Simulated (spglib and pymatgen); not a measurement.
## Zr$_{5}$AlSn$_{3}$ in P6₃/mcm

```cif
data_Al2Sn6Zr10
_chemical_formula_sum 'Zr10 Al2 Sn6'
_space_group_name_H-M_alt 'P63/mcm'
_space_group_IT_number 193
_space_group_name_Hall '-P 6c 2'
_cell_length_a 8.71259
_cell_length_b 8.71259
_cell_length_c 5.89897
_cell_angle_alpha 90.000
_cell_angle_beta 90.000
_cell_angle_gamma 120.000
loop_
_atom_site_label
_atom_site_type_symbol
_atom_site_symmetry_multiplicity
_atom_site_Wyckoff_symbol
_atom_site_fract_x
_atom_site_fract_y
_atom_site_fract_z
_atom_site_occupancy
Zr1 Zr 4 d 0.33333 0.66667 0.00000 1
Zr2 Zr 6 g 0.26875 0.26875 0.75000 1
Al1 Al 2 b 0.00000 0.00000 0.00000 1
Sn1 Sn 6 g 0.38587 0.38587 0.25000 1
```

**Question.** Describe the stacking of atomic layers parallel to (110) and the surface mesh of an ideal cut.

**Answer.** Surface mesh 5.899 Å × 15.091 Å, angle 90.0°, area 89.02 Å². The stacking repeats (up to a lateral shift) every 4.356 Å. Layers (atoms within 0.1 Å grouped), per mesh:

```
layer  height (Å)    atoms  gap to next (Å)
-----  ----------  -------  ---------------
1            0.00  Al2 Zr4             0.99
2            0.99       Sn             0.18
3            1.17      Zr2             0.51
4            1.68      Sn2             0.33
5            2.01       Zr             0.33
6            2.34       Zr             0.33
7            2.68      Sn2             0.51
8            3.19      Zr2             0.18
9            3.36       Sn             0.99
```

Coordinates from mp-510321 of the Materials Project (computed, not measured). Analysis: spglib and pymatgen, 0.01 Å.
